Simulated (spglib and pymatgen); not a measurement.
**EuSi₂ structure problem**

Data:

```cif
data_EuSi2
_chemical_formula_sum 'Eu1 Si2'
_space_group_name_H-M_alt 'P 1'
_space_group_IT_number 1
_cell_length_a 4.05618
_cell_length_b 4.05618
_cell_length_c 4.36140
_cell_angle_alpha 90.000
_cell_angle_beta 90.000
_cell_angle_gamma 120.000
loop_
_space_group_symop_operation_xyz
  'x, y, z'
loop_
_atom_site_label
_atom_site_type_symbol
_atom_site_fract_x
_atom_site_fract_y
_atom_site_fract_z
_atom_site_occupancy
Eu1 Eu 0.00000 0.00000 0.00000 1
Si1 Si 0.66667 0.33333 0.50000 1
Si2 Si 0.33333 0.66667 0.50000 1
```

### Question
Find the space group, the conventional cell and the occupied Wyckoff positions.

### Answer
Hexagonal, point group 6/mmm, Pearson symbol hP3; the primitive cell holds 3 atoms. Sites, in one of the equivalent choices of origin:

Space group P6/mmm (No. 191); a = b = 4.056 Å, c = 4.361 Å, α = β = 90.00°, γ = 120.00°

| atom | site | symmetry | x | y | z |
|---|---|---|---|---|---|
| Eu | 1a | 6/mmm | 0.0000 | 0.0000 | 0.0000 |
| Si | 2d | -6m2 | 0.3333 | 0.6667 | 0.5000 |

Structure: Materials Project mp-19862, relaxed with DFT. Analysis: spglib and pymatgen, 0.01 Å.
